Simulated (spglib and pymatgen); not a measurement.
**Nb₂(Co₇B₂)₃ in Fm-3m**

```cif
data_B24Co84Nb8
_chemical_formula_sum 'Nb8 Co84 B24'
_space_group_name_H-M_alt 'Fm-3m'
_space_group_IT_number 225
_space_group_name_Hall '-F 4 2 3'
_cell_length_a 10.46344
_cell_length_b 10.46344
_cell_length_c 10.46344
_cell_angle_alpha 90.000
_cell_angle_beta 90.000
_cell_angle_gamma 90.000
loop_
_atom_site_label
_atom_site_type_symbol
_atom_site_symmetry_multiplicity
_atom_site_Wyckoff_symbol
_atom_site_fract_x
_atom_site_fract_y
_atom_site_fract_z
_atom_site_occupancy
Nb1 Nb 8 c 0.25000 0.25000 0.25000 1
Co1 Co 4 a 0.00000 0.00000 0.00000 1
Co2 Co 32 f 0.38378 0.38378 0.38378 1
Co3 Co 48 h 0.00000 0.17122 0.17122 1
B1 B 24 e 0.00000 0.00000 0.27450 1
```

**Question.** Decompose the zone-centre vibrations into irreducible representations and say which are IR or Raman active.

**Answer.** Point group m-3m, 29 atoms in the primitive cell, 87 modes. Γ = 3A1g + A2g + 4Eg + 4T1g + 6T2g + 2A2u + 2Eu + 9T1u + 4T2u. Acoustic: T1u. IR active: 8T1u. Raman active: 3A1g + 4Eg + 6T2g. Silent: A2g + 4T1g + 2A2u + 2Eu + 4T2u. (Labels as in phonopy's character tables, standard setting.)

Structure: Materials Project mp-1192832, relaxed with DFT. (spglib and pymatgen; tolerance 0.01 Å.)
